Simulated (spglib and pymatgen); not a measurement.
# Ce(NiAs)2 in P4/nmm

```cif
data_As4Ce2Ni4
_chemical_formula_sum 'Ce2 Ni4 As4'
_space_group_name_H-M_alt 'P4/nmm :1'
_space_group_IT_number 129
_space_group_name_Hall 'P 4ab 2ab -1ab'
_cell_length_a 4.22032
_cell_length_b 4.22032
_cell_length_c 9.29912
_cell_angle_alpha 90.000
_cell_angle_beta 90.000
_cell_angle_gamma 90.000
loop_
_space_group_symop_operation_xyz
  'x, y, z'
  '-y+1/2, x+1/2, z'
  '-x, -y, z'
  'y+1/2, -x+1/2, z'
  'x+1/2, -y+1/2, -z'
  '-y, -x, -z'
  '-x+1/2, y+1/2, -z'
  'y, x, -z'
  '-x+1/2, -y+1/2, -z'
  'y, -x, -z'
  'x+1/2, y+1/2, -z'
  '-y, x, -z'
  '-x, y, z'
  'y+1/2, x+1/2, z'
  'x, -y, z'
  '-y+1/2, -x+1/2, z'
loop_
_atom_site_label
_atom_site_type_symbol
_atom_site_symmetry_multiplicity
_atom_site_Wyckoff_symbol
_atom_site_fract_x
_atom_site_fract_y
_atom_site_fract_z
_atom_site_occupancy
Ce1 Ce 2 c 0.50000 0.00000 0.25412 1
Ni1 Ni 2 c 0.00000 0.50000 0.11566 1
Ni2 Ni 2 b 0.50000 0.50000 0.50000 1
As1 As 2 c 0.00000 0.50000 0.37085 1
As2 As 2 a 0.00000 0.00000 0.00000 1
```

How many optical modes are there at Γ, of which symmetry, and which show in IR and Raman spectra?

Point group 4/mmm, 10 atoms in the primitive cell, 30 modes. Γ = 3A1g + 2B1g + 5Eg + 5A2u + 5Eu. Acoustic: A2u + Eu. IR active: 4A2u + 4Eu. Raman active: 3A1g + 2B1g + 5Eg. Silent: none. (Labels as in phonopy's character tables, standard setting.)

The structure is the DFT-relaxed one (GGA, GGA+U or r2SCAN) of Materials Project entry mp-610645. Worked out with spglib and pymatgen to 0.01 Å.
